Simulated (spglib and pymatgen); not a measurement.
**Ho₂MgS₄: one structure**

Ho2MgS4: cubic, a = 11.0864 Å, b = 11.0864 Å, c = 11.0864 Å, α = 90.00°, β = 90.00°, γ = 90.00°.

**Question.** Compute d for (-2 2 1) and (012) and their interplanar angle.

**Answer.** d(-2 2 1) = 3.695 Å, d(012) = 4.958 Å, angle between normals 53.4°; both lie in the zone [3 4 -2].

**Question.** Give the spacings of the planes (231) and (021) and the angle between them.

**Answer.** d(231) = 2.963 Å, d(021) = 4.958 Å, angle between normals 33.2°; both lie in the zone [1 -2 4].

**Question.** Compute d for (-1 1 3) and (-2 0 3) and their interplanar angle.

**Answer.** d(-1 1 3) = 3.343 Å, d(-2 0 3) = 3.075 Å, angle between normals 23.1°; both lie in the zone [3 -3 2].

Coordinates from mp-1232270 of the Materials Project (computed, not measured). By spglib and pymatgen, symprec 0.01 Å.
